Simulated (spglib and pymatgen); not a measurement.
Zn₂In₂S₅: one structure

```cif
data_In6S15Zn6
_chemical_formula_sum 'Zn6 In6 S15'
_space_group_name_H-M_alt 'R3m :H'
_space_group_IT_number 160
_space_group_name_Hall 'R 3 -2"'
_cell_length_a 3.92201
_cell_length_b 3.92201
_cell_length_c 46.89726
_cell_angle_alpha 90.000
_cell_angle_beta 90.000
_cell_angle_gamma 120.000
loop_
_atom_site_label
_atom_site_type_symbol
_atom_site_symmetry_multiplicity
_atom_site_Wyckoff_symbol
_atom_site_fract_x
_atom_site_fract_y
_atom_site_fract_z
_atom_site_occupancy
Zn1 Zn 3 a 0.00000 0.00000 0.31180 1
Zn2 Zn 3 a 0.00000 0.00000 0.48283 1
In1 In 3 a 0.00000 0.00000 0.89607 1
In2 In 3 a 0.00000 0.00000 0.07770 1
S1 S 3 a 0.00000 0.00000 0.99177 1
S2 S 3 a 0.00000 0.00000 0.53073 1
S3 S 3 a 0.00000 0.00000 0.38883 1
S4 S 3 a 0.00000 0.00000 0.25700 1
S5 S 3 a 0.00000 0.00000 0.13110 1
```

Question: Which lines does a powder of this crystal give with Fe Kα radiation (λ = 1.93735 Å)?

Answer: Simulated powder pattern, Fe Kα, λ = 1.93735 Å (kinematic, ideal powder, no thermal factors, no anomalous dispersion; the 30 strongest lines at most, above 1 %, up to 2θ = 90°):

```csv
2θ (°),I/Imax (%),hkl
7.11,14,(0003)
14.24,22,(0006)
21.43,7.6,(0009)
28.70,66,(0 0 0 12)
33.23,30,(1 0 -1 1)
33.50,32,(0 1 -1 2)
34.55,13,(1 0 -1 4)
35.31,100,(0 1 -1 5)
37.30,12,(1 0 -1 7)
38.49,4.6,(0 1 -1 8)
41.24,46,(1 0 -1 10)
42.77,12,(0 1 -1 11)
46.12,12,(1 0 -1 13)
47.93,4.8,(0 1 -1 14)
51.76,13,(1 0 -1 16)
53.79,43,(0 1 -1 17)
58.04,3.7,(1 0 -1 19)
59.20,65,(1 1 -2 0)
60.26,5.9,(0 1 -1 20)
64.89,36,(1 0 -1 22)
67.10,38,(1 1 -2 12)
67.30,4.5,(0 1 -1 23)
69.76,3.8,(2 0 -2 2)
70.85,14,(2 0 -2 5)
74.69,8.3,(0 2 -2 10)
82.20,4.2,(1 1 -2 21)
82.48,3.5,(0 2 -2 16)
83.12,5.3,(0 1 -1 29)
84.10,12,(2 0 -2 17)
88.83,4.9,(1 1 -2 24)
```

Structure: Materials Project mp-542644, relaxed with DFT. By spglib and pymatgen, symprec 0.01 Å.
